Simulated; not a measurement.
**Variants of one calculation on TiC (P6_3/mmc, 8 atoms in the cell)**

```
TiC
1.0
    3.20013     0.00000     0.00000
   -1.60007     2.77140     0.00000
    0.00000     0.00000    10.79606
Ti C
4 4
Direct
  0.33333   0.66667   0.12500
  0.66667   0.33333   0.62500
  0.66667   0.33333   0.87500
  0.33333   0.66667   0.37500
  0.00000   0.00000   0.00000
  0.00000   0.00000   0.50000
  0.33333   0.66667   0.75000
  0.66667   0.33333   0.25000
```

Base run A: PBE, self-consistent single point.

Its settings: basis.ecutwfc = 420 eV; kpoints.mp_grid.grid = 12 12 3; hamiltonian.xc = pbe; hamiltonian.pseudopotentials = {kind: paw} (the program's default PAW files); scf.occupations.method = fermi_dirac; scf.occupations.width = 0.1 eV.

The starting cell was generated: these elements placed on a structure prototype, without a prior relaxation; it need not be a known phase or ordering of this composition. Its lattice was rescaled by a random factor within 2.5 % of one. Spin polarisation is off. In the base run, with a pressure of about -23 GPa the cell is away from its equilibrium volume at this level. In the base run, forces exceed 1 eV/Å. The program's pressure includes its estimate of the finite-basis (Pulay) stress.

ΔF is the free energy per atom less that of run A. A dash stands where there is no value to compare (another energy zero or no entropy term, no result, no spin, no clean gap, or a mesh too coarse for one). Absolute energies have different zeros for different potentials, functionals, Hubbard and dispersion terms and are not compared across them.

```json
[
 {"run": "A", "change": "base", "ΔF (meV/atom)": "0.00", "pressure (GPa)": "-23.22", "largest force (eV/Å)": "1.747", "k-points": "38", "valence electrons": "64"},
 {"run": "B", "change": "scf.occupations.width: 0.1 eV → 0.15 eV", "ΔF (meV/atom)": "-4.8", "pressure (GPa)": "-23.13", "largest force (eV/Å)": "1.750", "k-points": "38", "valence electrons": "64"},
 {"run": "C", "change": "hamiltonian.dispersion: default → d3bj [PBE-D3BJ]", "ΔF (meV/atom)": "–", "pressure (GPa)": "-28.37", "largest force (eV/Å)": "1.745", "k-points": "38", "valence electrons": "64"},
 {"run": "D", "change": "scf.convergence.dr2_threshold: default (1e-07 eV) → 0.1 eV", "ΔF (meV/atom)": "0.00", "pressure (GPa)": "-23.22", "largest force (eV/Å)": "1.747", "k-points": "38", "valence electrons": "64"},
 {"run": "E", "change": "1 x 2 x 1 supercell, mesh divided to match; kpoints.mp_grid.grid: 12 12 3 → 12 6 3", "ΔF (meV/atom)": "0.00", "pressure (GPa)": "-23.22", "largest force (eV/Å)": "1.747", "k-points": "50", "valence electrons": "128"},
 {"run": "F", "change": "crystal.symmetry.detect: default → false", "ΔF (meV/atom)": "0.00", "pressure (GPa)": "-23.22", "largest force (eV/Å)": "1.747", "k-points": "218", "valence electrons": "64"},
 {"run": "G", "change": "kpoints.mp_grid.grid: 12 12 3 → 10 10 3; scf.occupations.width: 0.1 eV → 0.03 eV", "ΔF (meV/atom)": "2.7", "pressure (GPa)": "-23.26", "largest force (eV/Å)": "1.750", "k-points": "28", "valence electrons": "64"},
 {"run": "H", "change": "scf.mixing.algorithm: default (the program chose MSR1) → broyden; scf.mixing.beta: default → 0.2", "ΔF (meV/atom)": "0.00", "pressure (GPa)": "-23.22", "largest force (eV/Å)": "1.747", "k-points": "38", "valence electrons": "64"},
 {"run": "I", "change": "scf.mixing.algorithm: default (the program chose MSR1) → broyden; scf.mixing.ndim: default → 4", "ΔF (meV/atom)": "0.00", "pressure (GPa)": "-23.22", "largest force (eV/Å)": "1.747", "k-points": "38", "valence electrons": "64"},
 {"run": "J", "change": "scf.mixing.preconditioner: default (the program chose Kerker) → kerker; scf.mixing.q_tf: default → 0.2", "ΔF (meV/atom)": "0.00", "pressure (GPa)": "-23.22", "largest force (eV/Å)": "1.747", "k-points": "38", "valence electrons": "64"}
]
```

Run B against A: The free energy drops by 4.8 meV/atom, the pressure moves little (-23.22 to -23.13 GPa) and the largest force hardly changes (1.747 to 1.750 eV/Å).

Run G against A: The free energy goes up by 2.7 meV/atom, the pressure moves little (-23.22 to -23.26 GPa) and the largest force hardly changes (1.747 to 1.750 eV/Å).

Run C against A: The pressure goes from -23.22 to -28.37 GPa and the largest force moves little (1.747 to 1.745 eV/Å).

Keys are those of the program.
